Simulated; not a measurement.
Parameter sweep on a (001) slab of CdTe (cut from a parent of space group no. 216; 4 atoms in the cell)

```yaml
crystal:
  lattice:
    - [4.69221, 0.00000, 0.00000]
    - [-4.69221, 4.69221, 0.00000]
    - [0.00000, 0.00000, 14.92320]
  atoms:
    - { symbol: Cd, position: [0.00000, 0.00000, 0.66495] }
    - { symbol: Cd, position: [0.00000, 0.50000, 0.44502] }
    - { symbol: Te, position: [0.50000, 0.50000, 0.55498] }
    - { symbol: Te, position: [0.50000, 0.00000, 0.33505] }
```

Base run A: the program with PBE, PAW files, self-consistent single point.

Its settings: basis.ecutwfc = 30.9 Ry; kpoints.mp_grid.grid = 10 10 1; hamiltonian.xc = pbe; hamiltonian.pseudopotentials = {kind: paw} (the program's default PAW files); scf.occupations.method = fermi_dirac; scf.occupations.width = 0.0073 Ry; efield.axis = 3; efield.dipole_correction = true.

The starting cell comes from a database of computed structures (which also holds hypothetical and non-ambient phases and stackings), without a prior relaxation at this level. The slab is cut from that crystal, and its faces are unrelaxed. Its lattice was rescaled in the plane by a random factor within 2.5 % of one. Spin polarisation is off, though cut faces can carry moments; the slab shows no gap.

```json
[
 {"run": "A", "change": "base", "largest force (eV/Å)": "0.842"},
 {"run": "B", "change": "hamiltonian.xc: pbe → lda [LDA (PW92)]", "largest force (eV/Å)": "0.936"},
 {"run": "C", "change": "hamiltonian.xc: pbe → pbesol [PBEsol]", "largest force (eV/Å)": "0.821"},
 {"run": "D", "change": "hamiltonian.xc: pbe → rpbe [RPBE]", "largest force (eV/Å)": "0.873"},
 {"run": "E", "change": "hamiltonian.xc: pbe → revpbe [revPBE]", "largest force (eV/Å)": "0.866"},
 {"run": "F", "change": "hamiltonian.xc: pbe → blyp [BLYP]", "largest force (eV/Å)": "0.839"},
 {"run": "G", "change": "basis.ecutwfc: 30.9 Ry → 36.7 Ry; hamiltonian.xc: pbe → r2scan [r2SCAN]", "largest force (eV/Å)": "0.929"}
]
```

Run G against A: The largest force goes from 0.842 to 0.929 eV/Å.

Run D against A: The largest force goes from 0.842 to 0.873 eV/Å.

Keys are those of the program.
